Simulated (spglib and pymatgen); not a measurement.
```cif
data_Ba8O20Sb8
_chemical_formula_sum 'Ba8 Sb8 O20'
_space_group_name_H-M_alt 'Pnma'
_space_group_IT_number 62
_space_group_name_Hall '-P 2ac 2n'
_cell_length_a 14.54756
_cell_length_b 6.42044
_cell_length_c 8.12856
_cell_angle_alpha 90.000
_cell_angle_beta 90.000
_cell_angle_gamma 90.000
loop_
_atom_site_label
_atom_site_type_symbol
_atom_site_symmetry_multiplicity
_atom_site_Wyckoff_symbol
_atom_site_fract_x
_atom_site_fract_y
_atom_site_fract_z
_atom_site_occupancy
Ba1 Ba 4 c 0.07483 0.25000 0.62552 1
Ba2 Ba 4 c 0.07057 0.25000 0.12467 1
Sb1 Sb 4 c 0.17926 0.75000 0.36663 1
Sb2 Sb 4 c 0.31752 0.25000 0.38584 1
O1 O 4 c 0.21605 0.75000 0.12692 1
O2 O 8 d 0.09001 0.52725 0.37050 1
O3 O 8 d 0.40682 0.02759 0.37897 1
```

**Question.** Which lines does a powder of this crystal give with Cu Kα radiation (λ = 1.54184 Å)?

**Answer.** Simulated powder pattern, Cu Kα, λ = 1.54184 Å (kinematic, ideal powder, no thermal factors, no anomalous dispersion; the 30 strongest lines at most, above 1 %, up to 2θ = 90°):

```tsv
2θ (°)	d (Å)	I/Imax (%)	hkl
22.72	3.914	9.7	(102)
24.48	3.637	5.4	(400)
26.67	3.342	100	(112)
27.79	3.210	40	(020)
28.20	3.164	91	(410)
28.66	3.115	20	(302)
31.93	2.802	15	(312)
38.04	2.366	17	(502)
40.35	2.236	38	(322)
44.59	2.032	17	(004)
47.76	1.904	22	(522)
48.48	1.878	16	(132)
49.41	1.844	21	(430)
50.17	1.818	7.9	(800)
51.39	1.778	11	(712)
53.36	1.717	13	(024)
53.60	1.710	29	(414)
57.41	1.605	7.7	(040)
57.49	1.603	8.4	(722)
58.32	1.582	9.5	(820)
63.62	1.462	7.4	(912)
65.41	1.427	4.9	(342)
68.73	1.366	15	(434)
69.35	1.355	5.7	(804)
70.96	1.328	5.7	(542)+(343)
71.46	1.320	5.7	(116)
75.47	1.260	6.5	(044)
76.27	1.248	8.4	(824)
78.37	1.220	5.3	(152)
79.25	1.209	4.7	(326)
```

Structure: Materials Project mp-765493, relaxed with DFT. (spglib and pymatgen; tolerance 0.01 Å.)
